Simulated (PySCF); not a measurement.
Gas-phase reaction: 2 GeH2F2 + 2 ClF → 2 GeHF3 + H2 + Cl2

Computed with PySCF and rigid-rotor harmonic-oscillator thermochemistry at 1 bar. † marks an energy on the PBE0/def2-TZVP geometry and frequencies; other levels use their own. MP2 and CCSD(T) freeze the core. 6-31G* has spherical d functions here. All species are closed-shell singlets. B3LYP is the form with VWN-RPA correlation. Ge: all electrons, no relativistic terms. GeH2F2, GeHF3: computed as isolated molecules; such fragments, hydroxides, amides, oligomers or adducts are transient or little studied in the gas. MP2 isn't extrapolated to the basis-set limit. CCSD(T) isn't extrapolated to the basis-set limit.

```csv
level,"ΔH°(298 K), kJ"
B3LYP/def2-TZVP†,-526
CCSD(T)/def2-SVP†,-544
CCSD(T)/def2-TZVPP†,-554
HF/6-31G*,-540
HF/def2-TZVP†,(withheld)
MP2/def2-SVP†,(withheld)
MP2/def2-TZVPP†,(withheld)
PBE0/def2-SVP†,(withheld)
r2SCAN/def2-TZVP†,-552
LDA/def2-TZVP†,-523
```

Complete the blanks.


- HF/def2-TZVP†, ΔH°(298 K), kJ: -569
- MP2/def2-SVP†, ΔH°(298 K), kJ: -575
- MP2/def2-TZVPP†, ΔH°(298 K), kJ: -585
- PBE0/def2-SVP†, ΔH°(298 K), kJ: -532
